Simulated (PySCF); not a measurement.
C4H14AlN, triplet, at a GFN2-xTB geometry (such geometries of metal compounds can be far from the true shape) (a higher spin typed on purpose: for a closed-shell molecule this is an excited state) (in this run its highest filled SCF level lies above zero, so its values depend strongly on the basis, on diffuse functions most of all); B3LYP/STO-3G (PySCF).

The PySCF input:
```python
from pyscf import gto, scf, dft

mol = gto.Mole()
mol.atom = '''
    Al    1.26522483   -0.09768023    1.35069104
    H     0.96269110   -1.68363731    1.24854830
    H     2.76599797   -0.44413377    0.62153364
    H     2.33581031    1.11430550    0.53148215
    C    -1.98319908   -0.40032117    0.86784726
    C    -1.16589855   -0.69906139   -0.37784145
    N     0.03266084    0.13266517   -0.48253855
    C     0.85102880   -0.35309999   -1.58008628
    C    -0.31110275    1.52771331   -0.69875170
    H    -1.30145698   -0.36783149    1.72463916
    H    -2.50903594    0.54848592    0.79559903
    H    -2.71631998   -1.18700835    1.02406371
    H    -0.82274197   -1.73413215   -0.32102100
    H    -1.78476675   -0.58776105   -1.28214376
    H     1.19461224   -1.35863238   -1.34003334
    H     1.72395345    0.28686064   -1.68980496
    H     0.29735809   -0.37478621   -2.52589938
    H    -0.92675759    1.66126393   -1.59591760
    H    -0.84740729    1.91202951    0.16711028
    H     0.60654401    2.10477956   -0.80637713
'''
mol.basis = 'sto-3g'
mol.spin = 2
mol.verbose = 4
mol.build()

mf = dft.UKS(mol)
mf.xc = 'b3lyp'
mf.kernel()
```

Task: What does PySCF print? Leave out banner, timings and long lists.

Result: 
```
PySCF version 2.14.0

[INPUT] verbose = 4
[INPUT] num. atoms = 20
[INPUT] num. electrons = 58
[INPUT] charge = 0
[INPUT] spin (= nelec alpha-beta = 2S) = 2
[INPUT] symmetry False subgroup None
[INPUT] Mole.unit = angstrom
[INPUT] Symbol           X                Y                Z      unit          X                Y                Z       unit  Magmom
[INPUT]  1 Al     1.265224830000  -0.097680230000   1.350691040000 AA    2.390928414699  -0.184588882485   2.552436144504 Bohr   0.0
[INPUT]  2 H      0.962691100000  -1.683637310000   1.248548300000 AA    1.819222521556  -3.181613408999   2.359414340291 Bohr   0.0
[INPUT]  3 H      2.765997970000  -0.444133770000   0.621533640000 AA    5.226978624403  -0.839291187971   1.174528356804 Bohr   0.0
[INPUT]  4 H      2.335810310000   1.114305500000   0.531482150000 AA    4.414041764835   2.105732214097   1.004355703595 Bohr   0.0
[INPUT]  5 C     -1.983199080000  -0.400321170000   0.867847260000 AA   -3.747703111689  -0.756497373165   1.639993639354 Bohr   0.0
[INPUT]  6 C     -1.165898550000  -0.699061390000  -0.377841450000 AA   -2.203228948528  -1.321034571358  -0.714016859009 Bohr   0.0
[INPUT]  7 N      0.032660840000   0.132665170000  -0.482538550000 AA    0.061720042598   0.250700837569  -0.911865704045 Bohr   0.0
[INPUT]  8 C      0.851028800000  -0.353099990000  -1.580086280000 AA    1.608211356117  -0.667262275687  -2.985930322383 Bohr   0.0
[INPUT]  9 C     -0.311102750000   1.527713310000  -0.698751700000 AA   -0.587898994099   2.886959752753  -1.320449342074 Bohr   0.0
[INPUT] 10 H     -1.301456980000  -0.367831490000   1.724639160000 AA   -2.459397255104  -0.695100776091   3.259095676100 Bohr   0.0
[INPUT] 11 H     -2.509035940000   0.548485920000   0.795599030000 AA   -4.741390763291   1.036488171980   1.503464271670 Bohr   0.0
[INPUT] 12 H     -2.716319980000  -1.187008350000   1.024063710000 AA   -5.133100828884  -2.243120689072   1.935199946006 Bohr   0.0
[INPUT] 13 H     -0.822741970000  -1.734132150000  -0.321021000000 AA   -1.554756994485  -3.277034827303  -0.606641770234 Bohr   0.0
[INPUT] 14 H     -1.784766750000  -0.587761050000  -1.282143760000 AA   -3.372720353730  -1.110707411187  -2.422900558720 Bohr   0.0
[INPUT] 15 H      1.194612240000  -1.358632380000  -1.340033340000 AA    2.257489958653  -2.567443102166  -2.532296010386 Bohr   0.0
[INPUT] 16 H      1.723953450000   0.286860640000  -1.689804960000 AA    3.257799871999   0.542088045517  -3.193268578332 Bohr   0.0
[INPUT] 17 H      0.297358090000  -0.374786210000  -2.525899380000 AA    0.561925351024  -0.708243292164  -4.773258046409 Bohr   0.0
[INPUT] 18 H     -0.926757590000   1.661263930000  -1.595917600000 AA   -1.751318028962   3.139333848319  -3.015847181373 Bohr   0.0
[INPUT] 19 H     -0.847407290000   1.912029510000   0.167110280000 AA   -1.601367694060   3.613212115986   0.315792661799 Bohr   0.0
[INPUT] 20 H      0.606544010000   2.104779560000  -0.806377130000 AA    1.146202061395   3.977456920983  -1.523831928813 Bohr   0.0

nuclear repulsion = 328.372130805198
number of shells = 34
number of NR pGTOs = 144
number of NR cGTOs = 48
basis = sto-3g
ecp = {}

******** <class 'pyscf.dft.uks.UKS'> ********
method = UKS
initial guess = minao
damping factor = 0
level_shift factor = 0
DIIS = <class 'pyscf.scf.diis.CDIIS'>
diis_start_cycle = 1
diis_space = 8
diis_damp = 0
SCF conv_tol = 1e-09
SCF conv_tol_grad = None
SCF max_cycles = 50
direct_scf = True
direct_scf_tol = 1e-13
number electrons alpha = 30  beta = 28
XC library pyscf.dft.libxc version 7.1.2
    S. Lehtola, C. Steigemann, M. J. T. Oliveira, and M. A. L. Marques,  SoftwareX 7, 1–5 (2018)
XC functionals = b3lyp
    P. J. Stephens, F. J. Devlin, C. F. Chabalowski, and M. J. Frisch,  J. Phys. Chem. 98, 11623 (1994)
radial grids:
    Treutler-Ahlrichs [JCP 102, 346 (1995); DOI:10.1063/1.469408] (M4) radial grids

becke partition: Becke, JCP 88, 2547 (1988); DOI:10.1063/1.454033
pruning grids: <function nwchem_prune>
grids dens level: 3
symmetrized grids: False
atomic radii adjust function: <function treutler_atomic_radii_adjust>
small_rho_cutoff = 0
Set gradient conv threshold to 3.16228e-05
tot grids = 226872
init E= -452.518516371413

cycle= 1 E= -452.245129851757  delta_E= 0.273  |g|= 0.15  |ddm|= 3.69
cycle= 2 E= -452.26192252975  delta_E= -0.0168  |g|= 0.0951  |ddm|= 0.475
cycle= 3 E= -452.267846960615  delta_E= -0.00592  |g|= 0.0255  |ddm|= 0.168
cycle= 4 E= -452.26823214537  delta_E= -0.000385  |g|= 0.00773  |ddm|= 0.0417
cycle= 5 E= -452.268276239727  delta_E= -4.41e-05  |g|= 0.00195  |ddm|= 0.0154
cycle= 6 E= -452.268279600541  delta_E= -3.36e-06  |g|= 0.000478  |ddm|= 0.00414
cycle= 7 E= -452.268279849297  delta_E= -2.49e-07  |g|= 0.000137  |ddm|= 0.00139
cycle= 8 E= -452.26827986725  delta_E= -1.8e-08  |g|= 3.11e-05  |ddm|= 0.000334
cycle= 9 E= -452.268279868372  delta_E= -1.12e-09  |g|= 9.21e-06  |ddm|= 9.34e-05
cycle= 10 E= -452.268279868461  delta_E= -8.96e-11  |g|= 2.1e-06  |ddm|= 2.26e-05
Extra cycle  E= -452.268279868466  delta_E= -4.66e-12  |g|= 1.35e-06  |ddm|= 5.77e-06
converged SCF energy = -452.268279868466  <S^2> = 2.0089701  2S+1 = 3.0059741
```
